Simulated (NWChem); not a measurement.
```tsv
	SMILES	formula	geometry optimised at
A	O([Se]Cl)C	CH3ClOSe	PBE0/def2-SVP
B	CB(N)O	CH6BNO	PBE0/def2-SVP
C	C#CBC	C3H5B	PBE0/def2-SVP
D	[Cl][Mg][O][SiH3]	MgSiH3OCl	PBE-D3(BJ)/def2-SVP
```

Q: Rank by vertical ionisation energy (ΔSCF), lowest first, as NWChem gives it at B3LYP/6-31G*. Flexible species stand in one conformer each, which need not be the lowest.

A: A (8.98 eV), B (9.66 eV), C (9.89 eV), D (10.10 eV)
